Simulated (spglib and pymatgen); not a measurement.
Given:

```
CELL_PARAMETERS angstrom
      7.17279    -5.16812     0.00000
      7.17279     5.16812     0.00000
      0.00000     0.00000    10.39459
ATOMIC_POSITIONS crystal
  La 0.70311 0.70311 0.00000
  La 0.29689 0.29689 0.00000
  La 0.79689 0.79689 0.50000
  La 0.20311 0.20311 0.50000
  La 0.69729 0.30271 0.20281
  La 0.30271 0.69729 0.79719
  La 0.80271 0.19729 0.70281
  La 0.19729 0.80271 0.29719
  Mg 0.48462 0.01538 0.25000
  Mg 0.51538 0.98462 0.75000
  Mg 0.01538 0.48462 0.75000
  Mg 0.98462 0.51538 0.25000
  Mg 0.00000 0.00000 0.00000
  Mg 0.50000 0.50000 0.50000
  Ag 0.90323 0.09677 0.40464
  Ag 0.09677 0.90323 0.59536
  Ag 0.59677 0.40323 0.90464
  Ag 0.40323 0.59677 0.09536
  Ag 0.82895 0.89555 0.20371
  Ag 0.17105 0.10445 0.79629
  Ag 0.67105 0.60445 0.70371
  Ag 0.32895 0.39555 0.29629
  Ag 0.89555 0.82895 0.79629
  Ag 0.10445 0.17105 0.20371
  Ag 0.60445 0.67105 0.29629
  Ag 0.39555 0.32895 0.70371
  Ag 0.33815 0.93279 0.02687
  Ag 0.66185 0.06721 0.97313
  Ag 0.16185 0.56721 0.52687
  Ag 0.83815 0.43279 0.47313
  Ag 0.93279 0.33815 0.97313
  Ag 0.06721 0.66185 0.02687
  Ag 0.56721 0.16185 0.47313
  Ag 0.43279 0.83815 0.52687
```

Q: Find the space group, the conventional cell and the occupied Wyckoff positions.

A: Orthorhombic, point group mmm, Pearson symbol oS68; the primitive cell holds 34 atoms. Sites, in one of the equivalent choices of origin:

Space group Cmce (No. 64); a = 14.3456 Å, b = 10.3362 Å, c = 10.3946 Å, α = β = γ = 90.00°

| atom | site | symmetry | x | y | z |
|---|---|---|---|---|---|
| La | 8d | 2.. | 0.2969 | 0.0000 | 0.0000 |
| La | 8f | m.. | 0.0000 | 0.3027 | 0.2028 |
| Mg | 8e | .2. | 0.2500 | 0.2654 | 0.2500 |
| Mg | 4a | 2/m.. | 0.0000 | 0.0000 | 0.0000 |
| Ag | 8f | m.. | 0.0000 | 0.0968 | 0.4046 |
| Ag | 16g | 1 | 0.1378 | 0.0333 | 0.2037 |
| Ag | 16g | 1 | 0.3645 | 0.2973 | 0.0269 |

The structure is the DFT-relaxed one (GGA, GGA+U or r2SCAN) of Materials Project entry mp-1211389. Analysis: spglib and pymatgen, 0.01 Å.
